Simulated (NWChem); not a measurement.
```tsv
	SMILES	formula	geometry optimised at
A	[SH][Mg][SH]	MgH2S2	PBE0/def2-SVP
B	C[SiH](F)F	CH4F2Si	PBE0/def2-SVP
C	O=C1COC1	C3H4O2	PBE-D3(BJ)/def2-SVP
D	CO[Si@H](N)F	CH6FNOSi	B3LYP/6-31G* (spherical d)
```

**Question.** Rank by dipole moment, lowest first, as NWChem gives it at BLYP/6-31G*. Flexible species stand in one conformer each, which need not be the lowest.

**Answer.** C (0.75 D), A (1.14 D), B (2.07 D), D (2.41 D)
